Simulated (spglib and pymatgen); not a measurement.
# Mg3ReH7 structure problem

The cell below is in an arbitrary setting: basis, origin, orientation and order of atoms are not standard.

```
CELL_PARAMETERS angstrom
      2.41218    -4.17802    10.54654
      0.00000     0.00000    10.54654
     -4.82436     0.00000     0.00000
ATOMIC_POSITIONS crystal
  H  0.65639 0.83485 0.88983
  H  0.31879 0.36815 0.72103
  H  0.31879 0.36815 0.22743
  H  0.14999 0.03695 0.88983
  H  0.65639 0.53055 0.88983
  H  0.65639 0.83485 0.39623
  H  0.82519 0.16605 0.22743
  H  0.15426 0.18483 0.39196
  H  0.82519 0.86175 0.22743
  H  0.31879 0.67245 0.72103
  H  0.65639 0.53055 0.39623
  H  0.14999 0.34125 0.88983
  H  0.31879 0.67245 0.22743
  H  0.82093 0.01816 0.72529
  Mg 0.82093 0.20018 0.72529
  Mg 0.82093 0.83614 0.72529
  Mg 0.15426 0.00281 0.39196
  Mg 0.48759 0.85150 0.05863
  Mg 0.15426 0.36685 0.39196
  Mg 0.48759 0.35150 0.05863
  Re 0.48759 0.60150 0.05863
  Re 0.48759 0.10150 0.05863
```

Q: Find the space group, the conventional cell and the occupied Wyckoff positions.

A: Hexagonal, point group 6/mmm, Pearson symbol hP22; the primitive cell holds 22 atoms. Sites, in one of the equivalent choices of origin:

Space group P6₃/mmc (No. 194); a = 4.8244 Å, b = 4.8244 Å, c = 10.5465 Å, α = 90.00°, β = 90.00°, γ = 120.00°

| atom | site | symmetry | x | y | z |
|---|---|---|---|---|---|
| Mg | 4f | 3m. | 0.3333 | 0.6667 | 0.0680 |
| Mg | 2b | -6m2 | 0.0000 | 0.0000 | 0.2500 |
| Re | 2a | -3m. | 0.0000 | 0.0000 | 0.0000 |
| H | 12k | .m. | 0.3376 | 0.1688 | 0.0978 |
| H | 2c | -6m2 | 0.3333 | 0.6667 | 0.2500 |

Structure: Materials Project mp-643061, relaxed with DFT. Worked out with spglib and pymatgen to 0.01 Å.
